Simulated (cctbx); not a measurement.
## Accept or mend?

Cell a = 4.2040 Å, b = 4.1960 Å, c = 22.2800 Å, α = 90.00°, β = 90.00°, γ = 90.00°; space group Amm2 (no. 38). The compound is Pr2CuGe6.

Simulated single-crystal data (cctbx): synchrotron X-rays, λ = 0.6889 Å, to d = 0.65 Å, 50 % of the full sphere, strongest reflection 5000 counts, noise from counting, a 4 % proportional error and a noise floor of 4 counts (s.d.); no absorption, and some extinction, which the refinements don't model.

An anisotropic refinement with weights 1/σ² prints:

```text
Rint 0.051, 825 unique reflections to 0.65 A
cycle     R1     wR2    GooF  max shift (A)
   1  0.1912  0.4099   5.114   0.08225
   4  0.1443  0.3365   4.198   0.00030
final R1 0.1443 wR2 0.3365 GooF 4.198  parameters 32  data/parameter 25.8
atom        x        y        z      Ueq    occ   su(xyz)  su(Uiso or U11)
Pr1    0.50000  0.00000  0.21962   0.0163  1.000  0.00018  0.0031
Pr2    0.50000  0.50000  0.38450   0.0053  1.000  0.00017  0.0017
Ge1    0.00000  0.00000  0.11944   0.0065  1.000  0.00035  0.0032  NPD
Ge2    0.50000  0.50000  0.00577   0.0131  1.000  0.00054  0.0031
Ge3    0.00000  0.00000  0.00522   0.0104  1.000  0.00042  0.0039
Ge4    0.50000  0.50000  0.11845   0.0134  1.000  0.00047  0.0036
Ge5    0.00000  0.50000  0.27088   0.0043  1.000  0.00040  0.0029  NPD
Cu1    0.00000  0.00000  0.43699   0.0048  1.000  0.00045  0.0038
difference map: max 48.11 min -14.44 rms 2.21
Q1    0.0000  0.0000  0.3263    2   48.11  2.43 A from Ge5
Q2    0.5000  0.0000  0.3254    2   32.81  2.36 A from Pr1
Q3    0.5000  0.0000  0.8833    2   20.20  0.03 A from Pr2
Q4    0.0000  0.0000  0.7676    2   17.93  0.07 A from Ge5
Q5    0.5000  0.0000  0.0101    2   15.54  2.10 A from Ge2
Q6    0.0000  0.0000  0.0640    2   11.80  1.23 A from Ge1
```

**Question.** Can this result stand? If not, what is the likely fault?

Mend it. The fault: an atom left out, Ge at (0, 0, 0.3274). Against the right model at the same level, R1 goes from 0.0332 to 0.1443 and GooF from 0.94 to 4.20, the top difference peak, 48.1 e/Å³, lies 2.43 Å from Ge5 and Ge1 and Ge5 go non-positive-definite. Q1 is the missing atom. With scattering power missing, scale and phases suffer, so peaks may also grow on the heavy atoms.

The compound is Pr2CuGe6. The right model at the same level gives:

```text
Rint 0.051, 825 unique reflections to 0.65 A
cycle     R1     wR2    GooF  max shift (A)
   1  0.0377  0.0852   1.065   0.00742
   2  0.0332  0.0748   0.935   0.00001
final R1 0.0332 wR2 0.0748 GooF 0.935  parameters 36  data/parameter 22.9
atom        x        y        z      Ueq    occ   su(xyz)  su(Uiso or U11)
Pr1    0.50000  0.00000  0.22022   0.0100  1.000  0.00004  0.0004
Pr2    0.50000  0.50000  0.38336   0.0100  1.000  0.00005  0.0005
Ge1    0.00000  0.00000  0.12082   0.0130  1.000  0.00010  0.0008
Ge2    0.50000  0.50000  0.00541   0.0153  1.000  0.00011  0.0008
Ge3    0.00000  0.00000  0.00656   0.0186  1.000  0.00013  0.0011
Ge4    0.00000  0.00000  0.32760   0.0175  1.000  0.00012  0.0011
Ge5    0.50000  0.50000  0.11982   0.0155  1.000  0.00011  0.0009
Ge6    0.00000  0.50000  0.26670   0.0119  1.000  0.00009  0.0010
Cu1    0.00000  0.00000  0.43979   0.0151  1.000  0.00014  0.0011
Flack x: -0.04(10)
Hooft y: -0.094(112)  Bijvoet pairs: 357
difference map: max 1.79 min -2.17 rms 0.38
Q1    0.0000  0.0000  0.8861    2    1.88  2.10 A from Pr2
Q2    0.5000  0.0000  0.2750    2    1.75  1.22 A from Pr1
Q3    0.5000  0.0000  0.3247    2    1.74  2.10 A from Ge4
Q4    0.5000  0.0000  0.7689    2    1.51  2.10 A from Ge6
Q5    0.0000  0.0000  0.6147    2    1.47  2.10 A from Ge1
Q6    0.0000  0.1687  0.7483    4    1.39  0.82 A from Ge6
```

Isotropic U is held between 0.0001 and 1 Å² by the program, and listed peak heights are interpolated, so they can pass the grid's maximum.

This is a model crystal, built by substitution and not relaxed, with assumed displacement parameters.

Run times and hardware (cctbx, Pr2CuGe6), all on 1 thread of Arm Neoverse V2, shared host:

| run | wall time |
| --- | --- |
| refinement | 0.43 s |
| refinement (altered settings) | 0.51 s |

[Middle refinement cycles are left out of these outputs.]

[Logs are printed without paths, hosts, clocks, repeated set-up lines and the standing remarks that a program may print on its own settings, such as how far it seeks lower states.]
